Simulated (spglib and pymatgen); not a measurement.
Simulated powder pattern, Co Kα, λ = 1.79026 Å (kinematic, ideal powder, no thermal factors, no anomalous dispersion; the 14 strongest lines at most, above 1 %, up to 2θ = 90°):

```tsv
2θ (°)	I/Imax (%)
22.69	18
32.30	31
39.84	100
46.33	57
52.19	9.7
57.61	12
67.61	35
72.33	5.0
76.93	5.3
81.45	36
85.91	12
```

To which candidate does the pattern belong?
(A) Sc2BC2, I4/mmm (No. 139), a = b = 3.3402 Å, c = 10.6694 Å, α = β = γ = 90.00°
(B) Sc2CCl2, P-3m1 (No. 164), a = b = 3.4439 Å, c = 10.0712 Å, α = β = 90.00°, γ = 120.00°
(C) Sc3InC, Pm-3m (No. 221), a = b = c = 4.5506 Å, α = β = γ = 90.00°
(D) ScCo3C, Pm-3m (No. 221), a = b = c = 3.7809 Å, α = β = γ = 90.00°

C, Sc3InC, Pm-3m (No. 221), a = b = c = 4.5506 Å, α = β = γ = 90.00°

Other candidates: ScCo3C, DFT-relaxed, Materials Project mp-10270; Sc2CCl2, DFT-relaxed, Materials Project mp-28479; Sc2BC2, DFT-relaxed, Materials Project mp-10343.

The structure is the DFT-relaxed one (GGA, GGA+U or r2SCAN) of Materials Project entry mp-8578. Analysis: spglib and pymatgen, 0.01 Å.
